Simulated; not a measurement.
Input and output of a self-consistent single point for TiC (I4mm, 2 atoms in the cell) (unnamed code).

Computed with PBE, norm-conserving files (source: dft) (plane waves; the unnamed code).

```
CELL_PARAMETERS angstrom
      0.00000     2.15850     2.15850
      2.15850     0.00000     2.15850
      2.15850     2.15850     0.00000
ATOMIC_POSITIONS crystal
  Ti 0.01158 0.01158 0.98842
  C  0.50000 0.50000 0.50000
```

Reference input (self-consistent single point, DFT, PBE, plane waves, PAW files): basis.ecutwfc = 420 eV; kpoints.mp_grid.grid = 13 13 13; hamiltonian.xc = pbe; hamiltonian.pseudopotentials = {kind: paw} (the program's default PAW files); scf.occupations.method = fermi_dirac; scf.occupations.width = 0.1 eV. This run's input differs from it in these lines:

Input for the unnamed code:
```diff
@@ -10,3 +10,3 @@
 basis:
-  ecutwfc: 420.0 eV
+  ecutwfc: 1155.0 eV
 kpoints:
@@ -15,3 +15,3 @@
   xc: pbe
-  pseudopotentials: { paw: { folder: ./paw }, kind: paw }
+  pseudopotentials: { kind: nc, source: dft }
 scf:
```

Log, with long lists cut:

```
SCF iter   1: F=—  HF=-1785.089213 eV  |F-HF|=—  |Δ(HF+E_count)|=         —  Δρ=1.46e-1  dr2=5.41e0  ethr=3.10e-3  ⟨swp⟩=5.9  Hψ=14962  notcnv=0
all-band conjugate gradients solve this SCF's bands
preconditioner: auto → none
SCF iter   2: F=—  HF=-1784.026784 eV  |F-HF|=—  |Δ(HF+E_count)|=    1.06e0  Δρ=3.93e-2  dr2=1.04e-1  ethr=3.10e-3  ⟨swp⟩=4.9  Hψ=7663  notcnv=0
   [... lines left out ...]
SCF iter   5: F=—  HF=-1784.026888 eV  |F-HF|=—  |Δ(HF+E_count)|=   1.87e-4  Δρ=7.27e-4  dr2=6.93e-5  ethr=1.27e-5  ⟨swp⟩=3.0  Hψ=4300  notcnv=0
SCF iter   6: F=—  HF=-1784.026881 eV  |F-HF|=—  |Δ(HF+E_count)|=   7.32e-6  Δρ=1.87e-4  dr2=7.87e-6  ethr=4.33e-7  ⟨swp⟩=3.1  Hψ=4487  notcnv=0
SCF iter   7: F=—  HF=-1784.026880 eV  |F-HF|=—  |Δ(HF+E_count)|=   1.55e-6  Δρ=4.50e-5  dr2=4.88e-7  ethr=4.92e-8  ⟨swp⟩=2.5  Hψ=3623  notcnv=0
SCF iter   8: F=-1784.026879 eV  HF=-1784.026879 eV  |F-HF|=1.14e-9  |Δ(HF+E_count)|=   9.28e-8  Δρ=6.79e-6  dr2=3.45e-9  ethr=6.25e-10  ⟨swp⟩=10.1  Hψ=13839  notcnv=0
SCF 1 converged in 8 iterations: F = -1784.026879 eV  dr2 = 3.45e-9
Free energy (F): -1784.026879 eV
Internal energy: -1784.017061 eV  (E = F + TS)
E sigma→0 (E₀):  -1784.021970 eV
Entropy (-TS):   -0.009819 eV (-4.909 meV/atom)
Fermi energy:    14.877085 eV
--- Forces (eV/Å), atoms counted from 1 ---
  atom   1  Ti     0.00000000     0.00000000    -0.48449438
  atom   2  C      0.00000000     0.00000000     0.48450728
--- Stress (GPa, compression-positive) ---
        2.905493       0.000000       0.000000
        0.000000       2.905493       0.000000
        0.000000       0.000000       3.642853
  P = ⅓ Tr σ = 3.1513 GPa (31.513 kbar)
  The stress holds the Pulay correction. Without it, at fixed plane waves, as pw.x and ABINIT print it: P = 3.1341 GPa
```

The run converged in 8 iterations. Against the reference run the pressure moves little (3.09 to 3.15 GPa) and the largest force hardly changes (0.481 to 0.485 eV/Å).

The starting cell has typed, rounded lattice constants, without a prior relaxation at this level. Its lattice was rescaled by up to half a per cent. One atom was moved a little off its site on purpose. Spin polarisation is off. The unnamed code's pressure includes its estimate of the finite-basis (Pulay) stress.
